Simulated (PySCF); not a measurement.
Gas-phase reaction: B3N3Cl3H3 + B2H6 + BCl3 ⇌ 6 BCl + 3 NH3

Method: PySCF energies (xtb for GFN2) plus ideal-gas RRHO corrections (1 bar). † marks an energy on the PBE0/def2-TZVP geometry and frequencies; other levels use their own. MP2 freezes the core. All species are closed-shell singlets. B3LYP is the form with VWN-RPA correlation. MP2 isn't extrapolated to the basis-set limit; its ΔH°(298 K) is 2532.9 kJ in def2-SVP and 2444.6 kJ in def2-TZVPP. The harmonic model lacks anharmonicity and excited electronic states, which grow with temperature; levels with a mode under 35 cm⁻¹ are left out. Soft modes under 120 cm⁻¹ make the harmonic entropy rough for B3N3Cl3H3.

```
level              ΔE electronic, kJ  ΔH°(298 K), kJ  ΔS°(298 K), J/K  ΔG°(1200 K), kJ
-----------------  -----------------  --------------  ---------------  ---------------
B3LYP/def2-TZVP†                2366            2329              953             1196
BLYP/def2-TZVP†                 2265            2228              953             1095
GFN2-xTB                        2445            2434              927             1348
MP2/def2-SVP†                   2570            2533              953             1400
r2SCAN/def2-TZVP†               2531            2495              953             1361
LDA/def2-TZVP†                  2790            2753              953             1620
```
ΔH° is lowest at BLYP/def2-TZVP† and highest at LDA/def2-TZVP†. No reference value is set beside these.
